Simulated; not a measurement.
C2H2 (SMILES [C]=C), charge 0, multiplicity 1, relaxed at each level with the program; harmonic frequencies from differences of analytic forces, average atomic masses, frozen cores.

Task: Give the equilibrium geometry, the harmonic frequencies and the zero-point energy at PBE/def2-TZVPP.

Result: 
(charge 0, multiplicity 1):
```xyz
4

C     -0.431     0.068     0.180
C      0.755    -0.119    -0.315
H     -0.598     0.806     0.972
H     -1.288    -0.509    -0.186
```
Frequencies (cm⁻¹): 222, 695, 1153, 1670, 3050, 3126. Zero-point energy 14.18 kcal/mol.

Task: Give the equilibrium geometry, the harmonic frequencies and the zero-point energy at CCSD(T)/cc-pVTZ.

Result: 
(charge 0, multiplicity 1):
```xyz
4

C     -0.4401     0.0692     0.1834
C      0.7538    -0.1185    -0.3141
H     -0.5935     0.8036     0.9691
H     -1.2818    -0.5087    -0.1876
```
Frequencies (cm⁻¹): 339, 746, 1227, 1662, 3130, 3221. Zero-point energy 14.76 kcal/mol.

Doubts at one or more of the structures used: a restricted determinant that unrestricted orbitals would lower (CCSD(T)/cc-pVTZ).
